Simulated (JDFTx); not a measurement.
ZrAu2(001) slab cut from bulk ZrAu2 (space group I4/mmm, indices of the conventional cell, lattice of the Materials Project entry mp-1018103, not re-optimised): 6 atoms in 6 planes, a 1x1 cell of 12.75 Å² (|a| = 3.570, |b| = 3.570 Å), 7.4 Å between the outermost planes, Au outermost, slab composition Zr2Au4, cell height 23.4 Å, 6×6×1 k mesh, Fermi smearing 0.01 Ha, no spin polarisation. Whether this polymorph is the ambient one wasn't checked. Neither spin polarisation nor a larger cell was tried.

Profiles through the double layer of this slab, charged, in CANDLE, water, 1 M NaF; PBE, GBRV ultrasoft potentials, plane waves to 20/100 Ha, a modified build of JDFTx. z is the height above the outermost atoms, φ the plane-averaged electrostatic potential energy of an electron (zero in the bulk liquid), ρ_b the bound charge of solvent and ions, s the cavity shape function (0 in the solid, 1 in the liquid).

```csv
z (Å),n (e/Å³),s,φ (eV),ρ_b (10⁻³ e/Å³)
0.99,0.1139,0.00,-2.122,-0.35
1.45,0.0270,0.00,-0.987,-4.83
1.92,0.0063,0.03,-0.217,-8.91
2.39,0.0015,0.21,-0.077,-1.34
2.86,0.0003,0.50,-0.053,0.07
3.33,0.0001,0.79,-0.042,0.00
3.79,0.0000,0.97,-0.036,-0.01
4.26,0.0000,1.00,-0.031,-0.01
4.73,0.0000,1.00,-0.026,-0.01
5.20,0.0000,1.00,-0.023,-0.01
5.67,0.0000,1.00,-0.019,-0.01
6.13,0.0000,1.00,-0.017,-0.01
6.60,0.0000,1.00,-0.014,-0.01
7.07,0.0000,1.00,-0.012,-0.01
7.54,0.0000,1.00,-0.010,-0.01
```

Task: Is the electrode positively or negatively charged, and roughly by how much?

Result: Positively: σ = 11.6 μC/cm² per face. The liquid's bound charge is of the opposite sign overall, and far from the surface φ decays with the screening length (3.0 Å).
